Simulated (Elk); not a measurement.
**Short convergence ladders for CaO (I4mm, 2 atoms in the cell)**

```
CELL_PARAMETERS angstrom
      0.00000     2.41222     2.41222
      2.41222     0.00000     2.41222
      2.41222     2.41222     0.00000
ATOMIC_POSITIONS crystal
  Ca 0.01036 0.01036 0.98964
  O  0.50000 0.50000 0.50000
```

Base method: PBE, all-electron FP-LAPW, Elk's shipped species files, APW+lo basis with extra local orbitals (Elk 10.2.4).

Base settings: xctype = 20; rgkmax = 7.5; stype = 3; swidth = 0.000734986 Ha; ngridk = 3 3 3; gmaxvr = 14 1/bohr; nxlo = 2; lorbcnd = true; lmaxi = 2.

**The setting gmaxvr**

The mesh stays at the base's, so the ladder's end is converged at best in this setting alone.

```csv
gmaxvr,free energy less the last step's (meV/atom)
8 1/bohr,-2.85
10 1/bohr,-0.79
12 1/bohr,-0.70
14 1/bohr,-0.57
16 1/bohr,-0.34
20 1/bohr,-0.16
24 1/bohr,0.00
```

State of the free energy at the end of the ladder: still drifting one way, by 0.34 meV/atom over the last two steps, so the last step is no safe reference.

**The setting lmaxo**

The mesh stays at the base's, so the ladder's end is converged at best in this setting alone.

```tsv
lmaxo	free energy less the last step's (meV/atom)
3	21.06
4	11.30
5	2.97
7	1.69
8	0.00
```

State of the free energy at the end of the ladder: still drifting one way, by 3.0 meV/atom over the last two steps, so the last step is no safe reference.

On the base run: the starting cell has typed, rounded lattice constants, without a prior relaxation at this level. Its lattice was rescaled by up to half a per cent. One atom was moved a little off its site on purpose. Values depend on the basis (sphere radii, cutoffs, local orbitals), which need not be converged.
